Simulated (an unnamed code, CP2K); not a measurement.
A CP2K input for a self-consistent single point of SrAl2 (P1, 6 atoms in the cell) (DFT LDA (Pade form), GPW, DZVP-MOLOPT-SR-GTH basis, GTH-PADE potentials (GTH_POTENTIALS)):

```
&GLOBAL
  PROJECT bulk
  RUN_TYPE ENERGY_FORCE
  PRINT_LEVEL MEDIUM
&END GLOBAL
&FORCE_EVAL
  METHOD Quickstep
  STRESS_TENSOR ANALYTICAL
  &DFT
    BASIS_SET_FILE_NAME BASIS_MOLOPT
    POTENTIAL_FILE_NAME GTH_POTENTIALS
    &QS
      METHOD GPW
      EPS_DEFAULT 1E-10
    &END QS
    &MGRID
      CUTOFF 500
      REL_CUTOFF 50
      NGRIDS 5
    &END MGRID
    &SCF
      SCF_GUESS ATOMIC
      EPS_SCF 1E-6
      MAX_SCF 100
      ADDED_MOS 6
      &DIAGONALIZATION
        ALGORITHM STANDARD
      &END DIAGONALIZATION
      &MIXING
        METHOD BROYDEN_MIXING
        ALPHA 0.3
        NBUFFER 10
      &END MIXING
      &SMEAR ON
        METHOD FERMI_DIRAC
        ELECTRONIC_TEMPERATURE [K] 580.23
      &END SMEAR
    &END SCF
    &KPOINTS
      SCHEME MONKHORST-PACK 4 4 4
      GAMMA_CENTERED T
    &END KPOINTS
    &XC
      &XC_FUNCTIONAL PADE
      &END XC_FUNCTIONAL
    &END XC
    &PRINT
      &MO
        EIGENVALUES T
        OCCUPATION_NUMBERS T
        NDIGITS 8
        FILENAME mo
        &EACH
          QS_SCF 0
        &END EACH
        ADD_LAST NUMERIC
      &END MO
      &MULLIKEN ON
      &END MULLIKEN
    &END PRINT
  &END DFT
  &SUBSYS
    &CELL
      A 5.72214800 0.00000000 0.00000000
      B 2.86107400 4.95552600 0.00000000
      C 2.86107400 1.65184200 4.67211500
      PERIODIC XYZ
    &END CELL
    &COORD
      Sr       0.00395973     0.04633747    -0.01710461
      Sr       2.85533755     1.65556030     1.11807917
      Al       7.18015703     4.11648277     2.88599814
      Al       4.25876873     4.10499751     2.97396939
      Al       5.76727286     3.32246214     0.61798065
      Al       5.68416724     1.62073616     2.93333134
    &END COORD
    &KIND Sr
      BASIS_SET DZVP-MOLOPT-SR-GTH
      POTENTIAL GTH-PADE-q10
    &END KIND
    &KIND Al
      BASIS_SET DZVP-MOLOPT-SR-GTH
      POTENTIAL GTH-PADE-q3
    &END KIND
  &END SUBSYS
  &PRINT
    &FORCES ON
    &END FORCES
    &STRESS_TENSOR ON
    &END STRESS_TENSOR
  &END PRINT
&END FORCE_EVAL
```

Task: Give the unnamed-code input for the same structure, mesh, smearing and functional.

Result: One input that does it (others would too):

Input for the unnamed code:
```yaml
# SrAl2
crystal:
  lattice:
    - [0.000000, 4.046170, 4.046170]
    - [4.046170, 0.000000, 4.046170]
    - [4.046170, 4.046170, 0.000000]
  atoms:
    - { symbol: Sr, position_ang: [0.027959, -0.025993, 0.031592] }
    - { symbol: Sr, position_ang: [1.997283, 1.988672, 2.049385] }
    - { symbol: Al, position_ang: [5.027326, 5.062823, 5.091454] }
    - { symbol: Al, position_ang: [5.068738, 3.052568, 2.970241] }
    - { symbol: Al, position_ang: [3.069570, 3.078480, 5.077676] }
    - { symbol: Al, position_ang: [3.016885, 5.051210, 2.987417] }
basis:
  ecutwfc: 420.0 eV
kpoints:
  mp_grid: { grid: [4, 4, 4] }
hamiltonian:
  xc: lda
  pseudopotentials: { paw: { folder: ./paw }, kind: paw }
scf:
  occupations: { method: fermi_dirac, width: 0.05 eV }
output:
  forces: true
  eigenvalues: true
  stress: true
```

Basis, cutoffs, solver keys and any potentials are the target program's own. This input uses DFT, LDA (PW92), plane waves, PAW files made with PBE. LDA parametrisations can differ slightly between programs.

The starting cell comes from a database of computed structures (which also holds hypothetical and non-ambient phases and stackings), without a prior relaxation at this level. Its atoms were displaced at random from the sites of space group no. 227. For this run, on top of that: lattice scaled by 0.98.
